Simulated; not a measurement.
# SiPb2 (model cell, started as antifluorite): phonons and vibrational spectra, part 2 of 2

Aim: the phonons of SiPb2 (model cell, started as antifluorite) at a cell relaxed beforehand at this level. After the zone centre comes a 4×4×4 q mesh on a 12×12×12 k mesh.

DFT PBEsol, scalar-relativistic, plane waves, PAW.

So far. Step 2 (Zone-centre response): Before it was imposed, the acoustic sum rule was missed by 1.6e-5 eV/Å². Small misses are needed for a sound result but don't prove that mesh and cutoff are converged. The lowest optical mode is real, 73.0 cm⁻¹.

The structure was built from a prototype and need not be the compound's stable phase.

### Step 3. Phonons on a q mesh (continued)

Phonopy on the run's constants, 15x15x15 mesh, Gaussian sigma 2.0 cm-1. Interpolated from a 4×4×4 q mesh. The partial phonon density of states by wavenumber; read off at these points; values in 1/cm⁻¹/cell:

```csv
wavenumber (cm⁻¹),Pb,Si
-5.0,7.7e-6,0
0.0,3.7e-4,2.5e-5
5.0,0.00425,3.1e-4
10.0,0.0134,0.00106
15.0,0.0243,0.00195
20.0,0.0351,0.00280
25.0,0.0506,0.00397
30.0,0.0764,0.00593
35.0,0.0783,0.00549
40.0,0.0997,0.00446
40.6,0.101,0.00423
45.0,0.0801,0.00253
50.0,0.0713,0.00182
55.0,0.120,0.00488
60.0,0.169,0.00657
65.0,0.127,0.00298
70.0,0.112,0.00156
75.0,0.0612,3.1e-4
80.0,0.0247,6.5e-5
85.0,6.5e-4,0
90.0,0,0
95.0,0,0
100.0,0,0
105.0,0,0
110.0,0,0
115.0,0,0
120.0,0,0
125.0,0,0
130.0,0,0
135.0,0,0
140.0,0,0
145.0,4.6e-6,5.6e-5
150.0,9.0e-4,0.00811
155.0,0.00549,0.0458
160.0,0.0112,0.101
163.0,0.0149,0.142
165.0,0.0134,0.137
170.0,0.00802,0.109
175.0,0.00483,0.0921
180.0,0.00292,0.0551
185.0,1.7e-4,0.00591
190.0,0,1.4e-4
195.0,0,0
```

Harmonic thermodynamic functions per atom, from the density of states. Interpolated from a 4×4×4 q mesh. Thermodynamic functions, by row:

```csv
T (K),F_vib (meV/atom),S (J/mol-atom/K),C_V (J/mol-atom/K)
0,16.59,0,0
50,13.64,13.72,15.44
100,3,26.51,21.09
200,-33.4,42.24,23.81
300,-82.57,52.03,24.42
400,-140.3,59.09,24.64
500,-204.5,64.6,24.75
600,-273.9,69.12,24.81
700,-347.6,72.95,24.84
800,-424.9,76.27,24.87
900,-505.5,79.19,24.88
1000,-589,81.82,24.89
```

Harmonic mean-square displacement, third of the trace. Interpolated from a 4×4×4 q mesh. Mean square displacements, by row:

```csv
T (K),Si1 U_eq (Å²),Pb2 U_eq (Å²),Pb3 U_eq (Å²)
0,0.00474,0.0019,0.0019
100,0.01292,0.00955,0.00955
300,0.03526,0.02812,0.02812
600,0.06982,0.05615,0.05615
```

Symmetry leaves 8 wavevectors to solve. The lowest mode among them, the acoustic zeros apart, lies at q = (0, 0.25, 0.25) and is real, 17.0 cm⁻¹.

### Step 4. Another isotope, element Pb, natural mass 207.2 amu

An isotope changes the mass and not the force constants, so no new electronic calculation is needed; the shifts show which modes move this element.

The same force constants with the mass of Pb changed from 207.200 to 203.973 u (phonopy, no LO-TO term). Both lists are sorted by frequency; levels can cross, so a row need not hold one and the same mode. Modes under 3 cm⁻¹ are left out. Isotope shifts, by row:

```csv
q,rank,natural mass (cm⁻¹),changed mass (cm⁻¹)
0 0 0,4,72.95,73.53
0 0 0,5,72.95,73.53
0 0 0,6,72.95,73.53
0 0 0,7,170.1,170.2
0 0 0,8,170.1,170.2
0 0 0,9,170.1,170.2
0 0 0.25,1,18.4,18.53
0 0 0.25,2,18.4,18.53
0 0 0.25,3,44.57,44.91
0 0 0.25,4,66.1,66.61
0 0 0.25,5,69.98,70.53
0 0 0.25,6,69.98,70.53
0 0 0.25,7,162.8,162.9
0 0 0.25,8,162.8,162.9
0 0 0.25,9,180.2,180.3
0 0 -0.5,1,36.32,36.58
0 0 -0.5,2,36.32,36.58
0 0 -0.5,3,57.03,57.47
0 0 -0.5,4,59.16,59.63
0 0 -0.5,5,59.16,59.63
0 0 -0.5,6,60.98,61.46
0 0 -0.5,7,154.9,155
0 0 -0.5,8,154.9,155
0 0 -0.5,9,173.8,173.8
0 0.25 0.25,1,17.03,17.16
0 0.25 0.25,2,17.03,17.16
0 0.25 0.25,3,55.87,56.3
0 0.25 0.25,4,63.68,64.18
0 0.25 0.25,5,69.67,70.21
0 0.25 0.25,6,69.67,70.21
0 0.25 0.25,7,151.6,151.7
0 0.25 0.25,8,151.6,151.7
0 0.25 0.25,9,166.2,166.3
```

A mode of this element alone would shift by +0.79 %. The highest zone-centre frequency without the field goes from 170.1 to 170.2 cm⁻¹ (+0.1 %). The product of the frequency ratios over all optical modes at Γ is 1.026; the product rule, (m/m′)^(3k/2) (M′/M)^(3/2) with k = 2 such atoms and M the mass of the cell, gives 1.025.

### Step 5. Another isotope, element Si, natural mass 28.085 amu

The same for Si, from 28.09 to 29.97 u.

The same force constants with the mass of Si changed from 28.085 to 29.974 u (phonopy, no LO-TO term). Both lists are sorted by frequency; levels can cross, so a row need not hold one and the same mode. Modes under 3 cm⁻¹ are left out. Isotope shifts, by row:

```csv
q,rank,natural mass (cm⁻¹),changed mass (cm⁻¹)
0 0 0,4,72.95,72.95
0 0 0,5,72.95,72.95
0 0 0,6,72.95,72.95
0 0 0,7,170.1,165
0 0 0,8,170.1,165
0 0 0,9,170.1,165
0 0 0.25,1,18.4,18.35
0 0 0.25,2,18.4,18.35
0 0 0.25,3,44.57,44.51
0 0 0.25,4,66.1,66.05
0 0 0.25,5,69.98,69.97
0 0 0.25,6,69.98,69.97
0 0 0.25,7,162.8,158
0 0 0.25,8,162.8,158
0 0 0.25,9,180.2,174.8
0 0 -0.5,1,36.32,36.19
0 0 -0.5,2,36.32,36.19
0 0 -0.5,3,57.03,56.98
0 0 -0.5,4,59.16,59.16
0 0 -0.5,5,59.16,59.16
0 0 -0.5,6,60.98,60.98
0 0 -0.5,7,154.9,150.5
0 0 -0.5,8,154.9,150.5
0 0 -0.5,9,173.8,168.4
0 0.25 0.25,1,17.03,16.99
0 0.25 0.25,2,17.03,16.99
0 0.25 0.25,3,55.87,55.81
0 0.25 0.25,4,63.68,63.68
0 0.25 0.25,5,69.67,69.61
0 0.25 0.25,6,69.67,69.61
0 0.25 0.25,7,151.6,147.2
0 0.25 0.25,8,151.6,147.2
0 0.25 0.25,9,166.2,161.1
```

A mode of this element alone would shift by -3.20 %. The highest zone-centre frequency without the field goes from 170.1 to 165.0 cm⁻¹ (-3.0 %). The product of the frequency ratios over all optical modes at Γ is 0.913; the product rule, (m/m′)^(3k/2) (M′/M)^(3/2) with k = 1 such atoms and M the mass of the cell, gives 0.913.

### Step 6. Results

| Quantity | Value |
| --- | --- |
| space group (within 0.01 Å) | Fm-3m |
| volume per atom | 28.4 Å³ |
| electronic character | no gap on this mesh |
| highest optical mode at the zone centre (no LO-TO term) | 170 cm⁻¹ |
| lowest optical zone-centre mode | 73.0 cm⁻¹ |
| lowest mode on the q mesh (acoustic modes at Γ apart) | 17.0 cm⁻¹ |
| highest frequency on the path or at a solved wavevector | 187 cm⁻¹ |
| zero-point energy per atom | 16.6 meV |
| heat capacity at 300 K | 24.4 J/(mol atoms K) |
| vibrational entropy at 300 K | 52.0 J/(mol atoms K) |
| Debye temperature (second moment) | 197 K |
| imaginary modes on the 4×4×4 q mesh | none |

The structure is a minimum as far as tested: no mode is imaginary at the 8 irreducible wavevectors of the 4×4×4 mesh, and the softest away from the acoustic zeros lies at 17 cm⁻¹. The optical modes at Γ span 73 to 170 cm⁻¹. The highest mode in this list at Γ, 170.1 cm⁻¹, is mostly motion of Si (94 % of the kinetic energy). On the path and the mesh, the widest gap between branches runs from 82 to 150 cm⁻¹. With no gap, or one that is small against the smearing, the frequencies hang on the k mesh and the smearing, most of all near Kohn anomalies. Spin-orbit coupling is left out, which can matter for the heavy elements here. The starting cell was built on a prototype and not taken from a measurement, so the phase need not exist. These are harmonic frequencies at zero temperature: anharmonic shifts, linewidths and thermal expansion are left out.

Wall times in the study that this comes from, which may hold more runs than are used here (PBEsol, SiPb2, 3 atoms, cutoff 420 eV), all on 4 threads of Arm Neoverse V1, shared host:

| run | k-mesh | q-mesh | wall time |
| --- | --- | --- | --- |
| SCF | 4×4×4 | – | 0.94 s |
| cell relaxation | 10×10×10 | – | 7 s |
| cell relaxation | 12×12×12 | – | 7.2 s |
| DFPT phonons | 12×12×12 | – | 27 s |
| DFPT phonons | 12×12×12 | 4×4×4 | 20 min |

[Logs are printed without paths, hosts, clocks, repeated set-up lines and the standing remarks that a program may print on its own settings, such as how far it seeks lower states.]

[Hosts, paths, dates, database ids (printed as entryN), source tags and the programs' standing remarks are cut or masked in the printed files.]
